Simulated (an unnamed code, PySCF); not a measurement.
This singlet lies 1.67 eV below the relaxed triplet at the level frozen-core CCSD(T)/cc-pVDZ // B3LYP-D3(BJ)/def2-TZVP (unnamed code).

B3LYP has the VWN-RPA correlation part, as in Gaussian. 

Cartesian coordinates (Å):
SMILES: [C-]#[N+][Ge][CH3]
```xyz
7

C      2.7862     0.5190    -0.2130
N      1.7975    -0.1004    -0.0728
Ge     0.3833    -1.3513     0.1805
C     -1.0510     0.0268     0.0475
H     -0.9798     0.5297    -0.9210
H     -0.8941     0.7872     0.8175
H     -2.0422    -0.4111     0.1612
```
Charge 0, multiplicity 1.

Problem. Predict the LUMO, HOMO and dipole moment from PySCF 2.14.0 with B3LYP-D3(BJ)/def2-TZVP.

Solution. 
```json
{
 "LUMO": "-3.39 eV",
 "HOMO": "-7.15 eV",
 "dipole_moment": "4.07 D"
}
```
